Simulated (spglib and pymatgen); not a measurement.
```cif
data_Bi16La12Ni12
_chemical_formula_sum 'La12 Ni12 Bi16'
_space_group_name_H-M_alt 'I-43d'
_space_group_IT_number 220
_space_group_name_Hall 'I -4bd 2c 3'
_cell_length_a 9.95389
_cell_length_b 9.95389
_cell_length_c 9.95389
_cell_angle_alpha 90.000
_cell_angle_beta 90.000
_cell_angle_gamma 90.000
loop_
_atom_site_label
_atom_site_type_symbol
_atom_site_symmetry_multiplicity
_atom_site_Wyckoff_symbol
_atom_site_fract_x
_atom_site_fract_y
_atom_site_fract_z
_atom_site_occupancy
La1 La 12 b 0.12500 0.50000 0.25000 1
Ni1 Ni 12 a 0.00000 0.25000 0.37500 1
Bi1 Bi 16 c 0.17483 0.17483 0.17483 1
```

Problem. Which lines does a powder of this crystal give with neutron radiation (λ = 1.5401 Å)?

Solution. Simulated powder pattern, neutron, λ = 1.5401 Å (kinematic, ideal powder, no thermal factors, coherent scattering alone; the 30 strongest lines at most, above 1 %, up to 2θ = 90°):

```tsv
2θ (°)	I/Imax (%)	hkl
21.85	21	(211)
25.28	2.1	(220)
28.32	13	(310)
33.65	100	(321)
40.48	52	(420)
42.55	19	(332)
44.54	21	(422)
46.47	29	(431)+(510)
50.14	11	(521)
51.90	2.8	(440)
53.63	2.4	(530)
56.96	17	(611)+(532)
58.59	29	(620)
60.18	9.4	(541)
63.30	14	(631)
64.82	24	(444)
66.33	5.2	(543)+(710)
67.82	22	(640)
69.29	40	(552)+(721)
70.75	21	(642)
72.20	5.5	(730)
75.06	16	(651)+(732)
76.47	2.8	(800)
77.88	2.8	(741)
80.67	20	(653)
82.06	13	(822)+(660)
83.44	16	(831)+(743)
86.19	24	(752)
87.57	9.0	(840)
88.94	1.2	(910)
```

Coordinates from mp-1211407 of the Materials Project (computed, not measured). Analysis: spglib and pymatgen, 0.01 Å.
